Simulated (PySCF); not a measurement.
Gas-phase reaction: CH2CF2 + C4H10 (isobutane) = CH3CHF2 + 4 CH2

Energies from PySCF (xtb for GFN2), thermal terms from the rigid-rotor harmonic-oscillator model, ideal gas at 1 bar. † marks an energy on the PBE0/def2-TZVP geometry and frequencies; other levels use their own. MP2 freezes the core. 6-31G* has spherical d functions here. Open shells (unrestricted): CH2 (multiplicity 3); the rest are closed-shell singlets. GFN2 has no spin-polarisation term. B3LYP is the form with VWN-RPA correlation. MP2 isn't extrapolated to the basis-set limit.

```json
[
 {"level": "B3LYP/6-31G*", "ΔH°(298 K), kJ": "…"},
 {"level": "GFN2-xTB", "ΔH°(298 K), kJ": "2166"},
 {"level": "M06-2X/def2-TZVP†", "ΔH°(298 K), kJ": "…"},
 {"level": "MP2/def2-SVP†", "ΔH°(298 K), kJ": "1512"},
 {"level": "MP2/def2-TZVPP†", "ΔH°(298 K), kJ": "…"},
 {"level": "PBE0/def2-TZVP", "ΔH°(298 K), kJ": "1516"},
 {"level": "r2SCAN/def2-TZVP†", "ΔH°(298 K), kJ": "…"},
 {"level": "ωB97M-V/def2-TZVP†", "ΔH°(298 K), kJ": "1558"}
]
```

**Question.** Some entries are withheld; supply them.

**Answer.** 
- B3LYP/6-31G*, ΔH°(298 K), kJ: 1542
- M06-2X/def2-TZVP†, ΔH°(298 K), kJ: 1513
- MP2/def2-TZVPP†, ΔH°(298 K), kJ: 1549
- r2SCAN/def2-TZVP†, ΔH°(298 K), kJ: 1453
